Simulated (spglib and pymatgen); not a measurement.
A powder of TmAgSn is hexagonal.

Simulated powder pattern, Cu Kα, λ = 1.54184 Å (kinematic, ideal powder, no thermal factors, no anomalous dispersion; the 18 strongest lines at most, above 1 %, up to 2θ = 90°):

```csv
2θ (°),I/Imax (%)
28.21,12
31.71,68
34.82,100
37.62,37
40.60,29
42.89,15
42.96,14
49.94,6.6
52.13,10
56.38,17
56.54,22
60.53,10
67.95,18
68.09,9.2
68.33,7.4
70.15,13
71.58,7.5
88.91,6.9
```

Assign Miller indices and find the cell.

Centring P, a = 7.304 Å, b = 7.304 Å, c = 4.444 Å, α = 90.00°, β = 90.00°, γ = 120.00°. Lines: 28.21° (2 0 -2 0), 31.71° (1 1 -2 1), 34.82° (2 0 -2 1), 37.62° (2 1 -3 0), 40.60° (0002), 42.89° (3 0 -3 0), 42.96° (2 1 -3 1), 49.94° (2 2 -4 0), 52.13° (3 1 -4 0), 56.38° (3 1 -4 1), 56.54° (2 1 -3 2), 60.53° (3 0 -3 2), 67.95° (3 2 -5 1), 68.09° (3 1 -4 2), 68.33° (1 1 -2 3), 70.15° (2 0 -2 3), 71.58° (4 1 -5 1), 88.91° (5 1 -6 1). The structure behind the pattern has space group P-62m (No. 189); the lines alone need not fix it.

Coordinates from mp-2990 of the Materials Project (computed, not measured). By spglib and pymatgen, symprec 0.01 Å.
